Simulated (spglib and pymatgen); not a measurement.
A powder of Tm(BRu)₄ is tetragonal.

Simulated powder pattern, Co Kα, λ = 1.79026 Å (kinematic, ideal powder, no thermal factors, no anomalous dispersion; the 18 strongest lines at most, above 1 %, up to 2θ = 90°):

```csv
2θ (°),I/Imax (%)
27.68,12
27.92,13
37.80,56
39.72,22
39.89,9.0
46.82,43
47.12,100
47.50,34
49.25,12
52.08,10
64.80,8.2
65.29,8.4
72.32,7.6
76.92,10
77.37,13
77.59,14
85.61,25
86.05,11
```

Q: Index the lines and give the lattice centring and cell parameters.

A: Centring I, a = b = 7.4215 Å, c = 14.9657 Å, α = β = γ = 90.00°. Lines: 27.68° (004), 27.92° (200), 37.80° (213), 39.72° (204), 39.89° (220), 46.82° (116), 47.12° (312), 47.50° (215), 49.25° (224), 52.08° (321), 64.80° (208), 65.29° (420), 72.32° (424), 76.92° (1 1 10), 77.37° (336), 77.59° (512), 85.61° (408), 86.05° (440). The structure behind the pattern has space group I4₁/acd, origin choice 1 (No. 142); the lines alone need not fix it.

Structure: Materials Project mp-1197448, relaxed with DFT. Analysis: spglib and pymatgen, 0.01 Å.
